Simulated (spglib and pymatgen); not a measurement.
# La(GePt)2 in P4/nmm

Space group P4/nmm, origin choice 1 (No. 129); a = b = 4.4439 Å, c = 10.1065 Å, α = β = γ = 90.00°

```csv
atom,site,symmetry,x,y,z
La,2c,4mm,0.0000,0.5000,0.2536
Ge,2b,-4m2,0.5000,0.5000,0.5000
Ge,2c,4mm,0.5000,0.0000,0.1314
Pt,2a,-4m2,0.0000,0.0000,0.0000
Pt,2c,4mm,0.5000,0.0000,0.3777
```

**Question.** Expand the sites to the full conventional cell.

**Answer.** 10 atoms, in fractional coordinates:

```json
[
 {"atom": "La", "x": "0.0000", "y": "0.5000", "z": "0.2536"},
 {"atom": "La", "x": "0.5000", "y": "0.0000", "z": "0.7464"},
 {"atom": "Ge", "x": "0.0000", "y": "0.0000", "z": "0.5000"},
 {"atom": "Ge", "x": "0.5000", "y": "0.5000", "z": "0.5000"},
 {"atom": "Ge", "x": "0.0000", "y": "0.5000", "z": "0.8686"},
 {"atom": "Ge", "x": "0.5000", "y": "0.0000", "z": "0.1314"},
 {"atom": "Pt", "x": "0.0000", "y": "0.0000", "z": "0.0000"},
 {"atom": "Pt", "x": "0.5000", "y": "0.5000", "z": "0.0000"},
 {"atom": "Pt", "x": "0.0000", "y": "0.5000", "z": "0.6223"},
 {"atom": "Pt", "x": "0.5000", "y": "0.0000", "z": "0.3777"}
]
```

Coordinates from mp-1080546 of the Materials Project (computed, not measured). (spglib and pymatgen; tolerance 0.01 Å.)
